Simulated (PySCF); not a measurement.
Gas-phase reaction: 2 HI + 2 CH₃ → 2 CH₃I + H₂

Energies from PySCF (xtb for GFN2), thermal terms from the rigid-rotor harmonic-oscillator model, ideal gas at 1 bar. † marks an energy on the PBE0/def2-TZVP geometry and frequencies; other levels use their own. Open shells (unrestricted): CH₃ (multiplicity 2); the rest are closed-shell singlets. GFN2 has no spin-polarisation term. I: scalar-relativistic def2 core potential, no spin-orbit coupling.

| level | ΔH°(298 K), kJ |
|---|---|
| BLYP/def2-TZVP† | -288 |
| GFN2-xTB | (withheld) |
| M06-2X/def2-TZVP† | -325 |
| PBE/def2-SVP | (withheld) |
| PBE0/def2-QZVP† | -298 |
| PBE0/def2-SVP† | -292 |
| PBE0/def2-TZVP | (withheld) |
| r2SCAN/def2-TZVP† | -280 |
| ωB97M-V/def2-TZVP† | -314 |
| ωB97X-V/def2-TZVP† | (withheld) |

Question: Some entries are withheld; supply them.

Answer: 
- GFN2-xTB, ΔH°(298 K), kJ: -381
- PBE/def2-SVP, ΔH°(298 K), kJ: -312
- PBE0/def2-TZVP, ΔH°(298 K), kJ: -300
- ωB97X-V/def2-TZVP†, ΔH°(298 K), kJ: -316
